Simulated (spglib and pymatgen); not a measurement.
Space group P6/mmm (No. 191); a = b = 5.255 Å, c = 4.016 Å, α = β = 90.00°, γ = 120.00°

| atom | site | symmetry | x | y | z |
|---|---|---|---|---|---|
| Dy | 1a | 6/mmm | 0.0000 | 0.0000 | 0.0000 |
| Ga | 2c | -6m2 | 0.3333 | 0.6667 | 0.0000 |
| Cu | 3g | mmm | 0.5000 | 0.5000 | 0.5000 |

**Question.** Decompose the zone-centre vibrations into irreducible representations and say which are IR or Raman active.

**Answer.** Point group 6/mmm, 6 atoms in the primitive cell, 18 modes. Γ = B1g + E2g + 3A2u + B1u + B2u + 4E1u + E2u. Acoustic: A2u + E1u. IR active: 2A2u + 3E1u. Raman active: E2g. Silent: B1g + B1u + B2u + E2u. (Labels as in phonopy's character tables, standard setting.)

Coordinates from mp-568354 of the Materials Project (computed, not measured). (spglib and pymatgen; tolerance 0.01 Å.)
